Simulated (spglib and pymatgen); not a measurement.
```cif
data_Ga12Mg8Mn4
_chemical_formula_sum 'Mg8 Mn4 Ga12'
_space_group_name_H-M_alt 'Cmcm'
_space_group_IT_number 63
_space_group_name_Hall '-C 2c 2'
_cell_length_a 5.49993
_cell_length_b 8.67348
_cell_length_c 8.50340
_cell_angle_alpha 90.000
_cell_angle_beta 90.000
_cell_angle_gamma 90.000
loop_
_atom_site_label
_atom_site_type_symbol
_atom_site_symmetry_multiplicity
_atom_site_Wyckoff_symbol
_atom_site_fract_x
_atom_site_fract_y
_atom_site_fract_z
_atom_site_occupancy
Mg1 Mg 8 f 0.00000 0.32596 0.06600 1
Mn1 Mn 4 c 0.00000 0.16493 0.75000 1
Ga1 Ga 8 g 0.26377 0.08373 0.25000 1
Ga2 Ga 4 a 0.00000 0.00000 0.00000 1
```

Question: Compute the powder pattern for Cu Kα radiation (λ = 1.54184 Å).

Answer: Simulated powder pattern, Cu Kα, λ = 1.54184 Å (kinematic, ideal powder, no thermal factors, no anomalous dispersion; the 30 strongest lines at most, above 1 %, up to 2θ = 90°):

```tsv
2θ (°)	I/Imax (%)	hkl
19.11	42	(110)
20.48	30	(020)
20.89	34	(002)
21.80	18	(111)
23.02	21	(021)
28.46	11	(112)
37.16	33	(113)
37.92	23	(023)
39.01	58	(202)
40.25	100	(221)
41.17	68	(132)
42.52	43	(004)
43.05	42	(041)
44.45	47	(222)
47.01	15	(114)
47.04	24	(042)
47.64	13	(024)
50.83	25	(223)
63.76	11	(243)
64.00	17	(332)
68.21	13	(400)
68.37	23	(225)
68.44	9.8	(314)
68.57	11	(062)
70.35	11	(045)
74.10	21	(260)
79.17	13	(226)
83.78	10	(404)
84.14	9.8	(441)
89.37	18	(264)
```

Structure: Materials Project mp-1210648, relaxed with DFT. Worked out with spglib and pymatgen to 0.01 Å.
